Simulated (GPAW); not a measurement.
**1 ML Cr on Nb(001), 3 substrate layers: a ladder in all numerical settings together**

Two starts of 1 ML Cr on Nb(001), 3 substrate layers are run at each rung of all numerical settings together. Which rung is enough?

Program: GPAW 26.7.0. Level of theory: LDA; plane waves with GPAW's PAW setups, scalar-relativistic. Results are calculated unless marked as measured.

Report form: the programs' logs are mostly left out.

## Step 1: The structure

The cell holds 4 atoms: 3 Nb and 1 Cr. Its edges and angles: a = 3.328 Å, b = 3.328 Å, c = 18.694 Å, α = 90.0°, β = 90.0°, γ = 90.0°. pseudomorphic film on the substrate's lattice, hard-sphere layer spacings, unrelaxed, 14 A of vacuum. Vacuum lies along c.

## Step 2: Rung 1 (280 eV, mesh 4×4×1), start ferro +

Several settings change at once from rung to rung, from a quick look to a careful run; the headings and inputs name them.

The input, order1.py:

```python
import json
import numpy as np
from ase import Atoms
from ase.parallel import paropen, parprint
from gpaw import GPAW

atoms = Atoms(['Nb', 'Nb', 'Nb', 'Cr'],
    cell=[[3.3279, 0.0, 0.0],
         [0.0, 3.3279, 0.0],
         [0.0, 0.0, 18.694102]],
    scaled_positions=[[0.0, 0.0, 0.37445],
         [0.5, 0.5, 0.463459],
         [0.0, 0.0, 0.552468],
         [0.5, 0.5, 0.62555]],
    pbc=True,
    magmoms=[0.0, 0.0, 0.0, 2.5])
atoms.calc = GPAW(mode={'name': 'pw', 'ecut': 280},
    xc='LDA',
    kpts={'size': (4, 4, 1), 'gamma': True},
    occupations={'name': 'fermi-dirac', 'width': 0.2},
    convergence={'density': 1e-05, 'energy': 1e-05},
    maxiter=200,
    symmetry={'tolerance': 1e-4},
    txt='order1.txt')
e = atoms.get_potential_energy(force_consistent=True)
res = {'free_energy': e, 'energy_sigma0': atoms.get_potential_energy(), 'fermi_energy': atoms.calc.get_fermi_level()}
res['moments'] = atoms.get_magnetic_moments().tolist()
res['total'] = atoms.get_magnetic_moment()
parprint('site moments (muB):', np.round(res['moments'], 3))
parprint(f"total moment: {res['total']:.3f} muB")
parprint(f'free energy: {e:.6f} eV')
atoms.calc.write('order1.gpw')
with paropen('results.json', 'w') as f:
    json.dump(res, f)
```

Started as:

```sh
> OMP_NUM_THREADS=1 mpirun -n 4 gpaw python order1.py > order1.log
```

The job ended after 11 s (4 MPI ranks of Intel Xeon Platinum 8488C (Sapphire Rapids), shared host; peak memory 0.75 GiB; 44 s of CPU time).

Spin moment in the augmentation sphere by atom:

| atom | spin moment in the augmentation sphere (μB) |
| --- | --- |
| Nb1 | 0.18 |
| Nb2 | 0.02 |
| Nb3 | -0.29 |
| Cr4 | 2.46 |

Numbers from this step:

```
magnetization : 2.782 μB
final state   : ferromagnetic
```

After 28 cycles the largest moment stands at 2.46 μB.

## Step 3: Rung 1 (280 eV, mesh 4×2×1), start antiferro q=(0,1/2,0) +-

The second start gives the energy difference between the two end states, the quantity that is followed up the ladder. Its q is in fractions of the reciprocal vectors of the first run's cell.

The input, order2.py:

```python
import json
import numpy as np
from ase import Atoms
from ase.parallel import paropen, parprint
from gpaw import GPAW

atoms = Atoms(['Nb', 'Nb', 'Nb', 'Nb', 'Nb', 'Nb', 'Cr', 'Cr'],
    cell=[[3.3279, 0.0, 0.0],
         [0.0, 6.6558, 0.0],
         [0.0, 0.0, 18.694102]],
    scaled_positions=[[0.0, 0.0, 0.37445],
         [0.0, 0.5, 0.37445],
         [0.5, 0.25, 0.463459],
         [0.5, 0.75, 0.463459],
         [0.0, 0.0, 0.552468],
         [0.0, 0.5, 0.552468],
         [0.5, 0.25, 0.62555],
         [0.5, 0.75, 0.62555]],
    pbc=True,
    magmoms=[0.0, 0.0, 0.0, 0.0, 0.0, 0.0, 2.5, -2.5])
atoms.calc = GPAW(mode={'name': 'pw', 'ecut': 280},
    xc='LDA',
    kpts={'size': (4, 2, 1), 'gamma': True},
    occupations={'name': 'fermi-dirac', 'width': 0.2},
    convergence={'density': 1e-05, 'energy': 1e-05},
    maxiter=200,
    symmetry={'tolerance': 1e-4},
    txt='order2.txt')
e = atoms.get_potential_energy(force_consistent=True)
res = {'free_energy': e, 'energy_sigma0': atoms.get_potential_energy(), 'fermi_energy': atoms.calc.get_fermi_level()}
res['moments'] = atoms.get_magnetic_moments().tolist()
res['total'] = atoms.get_magnetic_moment()
parprint('site moments (muB):', np.round(res['moments'], 3))
parprint(f"total moment: {res['total']:.3f} muB")
parprint(f'free energy: {e:.6f} eV')
atoms.calc.write('order2.gpw')
with paropen('results.json', 'w') as f:
    json.dump(res, f)
```

Started as:

```sh
> OMP_NUM_THREADS=1 mpirun -n 4 gpaw python order2.py > order2.log
```

Elapsed: 44 s, on 4 MPI ranks; peak memory 0.97 GiB; 2.9 min of CPU time.

Spin moment in the augmentation sphere by atom:

| atom | spin moment in the augmentation sphere (μB) |
| --- | --- |
| Nb1 | 0.00 |
| Nb2 | 0.00 |
| Nb3 | -0.05 |
| Nb4 | 0.05 |
| Nb5 | 0.00 |
| Nb6 | 0.00 |
| Cr7 | 2.46 |
| Cr8 | -2.46 |

Numbers from this step:

```
magnetization : 0 μB
final state   : antiferromagnetic
```

This start lies +52.9 meV a seeded atom from the first; its largest moment is 2.46 μB.

## Step 4: Rung 2 (380 eV, mesh 6×6×1), start ferro +

order1.py is the script of step 2 with these lines changed:

```diff
@@ -16,6 +16,6 @@
     magmoms=[0.0, 0.0, 0.0, 2.5])
-atoms.calc = GPAW(mode={'name': 'pw', 'ecut': 280},
+atoms.calc = GPAW(mode={'name': 'pw', 'ecut': 380},
     xc='LDA',
-    kpts={'size': (4, 4, 1), 'gamma': True},
-    occupations={'name': 'fermi-dirac', 'width': 0.2},
+    kpts={'size': (6, 6, 1), 'gamma': True},
+    occupations={'name': 'fermi-dirac', 'width': 0.15},
     convergence={'density': 1e-05, 'energy': 1e-05},
```

Started as:

```sh
> OMP_NUM_THREADS=1 mpirun -n 4 gpaw python order1.py > order1.log
```

Wall time 21 s (4 MPI ranks); peak memory 0.84 GiB.

This step gave:

```
magnetization  : 2.896 μB
final state    : ferromagnetic
largest moment : 2.561 μB
```

The largest moment moves by +0.10 μB from rung 1, at 1.9 times its CPU time.

## Step 5: Rung 2 (380 eV, mesh 6×3×1), start antiferro q=(0,1/2,0) +-

order2.py is the script of step 3 with these lines changed:

```diff
@@ -20,6 +20,6 @@
     magmoms=[0.0, 0.0, 0.0, 0.0, 0.0, 0.0, 2.5, -2.5])
-atoms.calc = GPAW(mode={'name': 'pw', 'ecut': 280},
+atoms.calc = GPAW(mode={'name': 'pw', 'ecut': 380},
     xc='LDA',
-    kpts={'size': (4, 2, 1), 'gamma': True},
-    occupations={'name': 'fermi-dirac', 'width': 0.2},
+    kpts={'size': (6, 3, 1), 'gamma': True},
+    occupations={'name': 'fermi-dirac', 'width': 0.15},
     convergence={'density': 1e-05, 'energy': 1e-05},
```

Started as:

```sh
> OMP_NUM_THREADS=1 mpirun -n 4 gpaw python order2.py > order2.log
```

It took 79 s on 4 MPI ranks; peak memory 1.2 GiB.

Read from the output:

- magnetization: 0 μB
- final state: antiferromagnetic
- largest moment: 2.610 μB

This start lies +49.6 meV a seeded atom from the first, a change of -3.3 meV since rung 1; its largest moment is 2.61 μB.

## Step 6: Rung 3 (500 eV, mesh 8×8×1), start ferro +

order1.py is the script of step 4 with these lines changed:

```diff
@@ -16,6 +16,6 @@
     magmoms=[0.0, 0.0, 0.0, 2.5])
-atoms.calc = GPAW(mode={'name': 'pw', 'ecut': 380},
+atoms.calc = GPAW(mode={'name': 'pw', 'ecut': 500},
     xc='LDA',
-    kpts={'size': (6, 6, 1), 'gamma': True},
-    occupations={'name': 'fermi-dirac', 'width': 0.15},
+    kpts={'size': (8, 8, 1), 'gamma': True},
+    occupations={'name': 'fermi-dirac', 'width': 0.1},
     convergence={'density': 1e-05, 'energy': 1e-05},
```

Started as:

```sh
> OMP_NUM_THREADS=1 mpirun -n 4 gpaw python order1.py > order1.log
```

It took 49 s on 4 MPI ranks; peak memory 1 GiB; 3.3 min of CPU time.

This step gave:

```
magnetization  : 3.072 μB
final state    : ferromagnetic
largest moment : 2.613 μB
```

The largest moment moves by +0.05 μB from rung 2, at 2.4 times its CPU time.

## Step 7: Rung 3 (500 eV, mesh 8×4×1), start antiferro q=(0,1/2,0) +-

order2.py is the script of step 5 with these lines changed:

```diff
@@ -20,6 +20,6 @@
     magmoms=[0.0, 0.0, 0.0, 0.0, 0.0, 0.0, 2.5, -2.5])
-atoms.calc = GPAW(mode={'name': 'pw', 'ecut': 380},
+atoms.calc = GPAW(mode={'name': 'pw', 'ecut': 500},
     xc='LDA',
-    kpts={'size': (6, 3, 1), 'gamma': True},
-    occupations={'name': 'fermi-dirac', 'width': 0.15},
+    kpts={'size': (8, 4, 1), 'gamma': True},
+    occupations={'name': 'fermi-dirac', 'width': 0.1},
     convergence={'density': 1e-05, 'energy': 1e-05},
```

Started as:

```sh
> OMP_NUM_THREADS=1 mpirun -n 4 gpaw python order2.py > order2.log
```

Elapsed: 3.9 min, on 4 MPI ranks; peak memory 1.7 GiB; 16 min of CPU time.

This step gave:

| Quantity | Value |
| --- | --- |
| magnetization | 0 μB |
| final state | antiferromagnetic |
| largest moment | 2.669 μB |

This start lies +52.5 meV a seeded atom from the first, a change of +2.9 meV since rung 2; its largest moment is 2.67 μB.

## Step 8: Rung 4 (700 eV, mesh 10×10×1), start ferro +

order1.py is the script of step 6 with these lines changed:

```diff
@@ -16,6 +16,6 @@
     magmoms=[0.0, 0.0, 0.0, 2.5])
-atoms.calc = GPAW(mode={'name': 'pw', 'ecut': 500},
+atoms.calc = GPAW(mode={'name': 'pw', 'ecut': 700},
     xc='LDA',
-    kpts={'size': (8, 8, 1), 'gamma': True},
-    occupations={'name': 'fermi-dirac', 'width': 0.1},
+    kpts={'size': (10, 10, 1), 'gamma': True},
+    occupations={'name': 'fermi-dirac', 'width': 0.05},
     convergence={'density': 1e-05, 'energy': 1e-05},
```

Started as:

```sh
> OMP_NUM_THREADS=1 mpirun -n 4 gpaw python order1.py > order1.log
```

Elapsed: 1.7 min, on 4 MPI ranks; peak memory 1.4 GiB; 6.9 min of CPU time.

Read from the output:

* magnetization: 3.091 μB
* final state: ferromagnetic
* largest moment: 2.620 μB

The largest moment moves by +0.01 μB from rung 3, at 2.1 times its CPU time.

## Step 9: Rung 4 (700 eV, mesh 10×5×1), start antiferro q=(0,1/2,0) +-

order2.py is the script of step 7 with these lines changed:

```diff
@@ -20,6 +20,6 @@
     magmoms=[0.0, 0.0, 0.0, 0.0, 0.0, 0.0, 2.5, -2.5])
-atoms.calc = GPAW(mode={'name': 'pw', 'ecut': 500},
+atoms.calc = GPAW(mode={'name': 'pw', 'ecut': 700},
     xc='LDA',
-    kpts={'size': (8, 4, 1), 'gamma': True},
-    occupations={'name': 'fermi-dirac', 'width': 0.1},
+    kpts={'size': (10, 5, 1), 'gamma': True},
+    occupations={'name': 'fermi-dirac', 'width': 0.05},
     convergence={'density': 1e-05, 'energy': 1e-05},
```

Started as:

```sh
> OMP_NUM_THREADS=1 mpirun -n 4 gpaw python order2.py > order2.log
```

Elapsed: 7 min, on 4 MPI ranks; peak memory 2.5 GiB.

Numbers from this step:

- magnetization: 0 μB
- final state: antiferromagnetic
- largest moment: 2.705 μB

This start lies +60.6 meV a seeded atom from the first, a change of +8.1 meV since rung 3; its largest moment is 2.71 μB.

## Step 10: Side by side

Ladder, by row:

| rung | cutoff (eV) | mesh | smearing (eV) | state from the first start | state from the second start | second less first (meV a seeded atom) | moment, first (μB) | moment, second (μB) | CPU time (s) |
| --- | --- | --- | --- | --- | --- | --- | --- | --- | --- |
| 1 | 280 | 4x4x1 | 0.2 | ferromagnetic | antiferromagnetic | 52.88 | 2.457 | 2.459 | 218.2 |
| 2 | 380 | 6x6x1 | 0.15 | ferromagnetic | antiferromagnetic | 49.55 | 2.561 | 2.61 | 398.5 |
| 3 | 500 | 8x8x1 | 0.1 | ferromagnetic | antiferromagnetic | 52.48 | 2.613 | 2.669 | 1143 |
| 4 | 700 | 10x10x1 | 0.05 | ferromagnetic | antiferromagnetic | 60.62 | 2.62 | 2.705 | 2103 |

## Step 11: What came out

| Property | Result |
| --- | --- |
| range of the moment in the table, first start | 2.46 to 2.62 μB |
| range of CPU time | 3.6 min to 35 min |
| range of the energy difference | 49.6 to 60.6 meV a seeded atom |

Only the last rung can serve as the reference, and the rung before it is still 8.1 meV away, so convergence is not shown. The first start ends lower on every rung of the table; whether functional and cell give the true order is another question. The largest step comes last, so convergence is not shown.

[Logs and program files are shortened in this print: banners, set-up blocks, solver, clock and traceback lines can be left out without a mark of their own.]

[Logs are printed without paths, hosts, clocks, repeated set-up lines and the standing remarks that a program may print on its own settings, such as how far it seeks lower states.]

[Hosts, paths, dates, database ids (printed as entryN), source tags and the programs' standing remarks are cut or masked in the printed files.]

[Where a cell is said to come from a database of computed structures, the database is the Materials Project.]
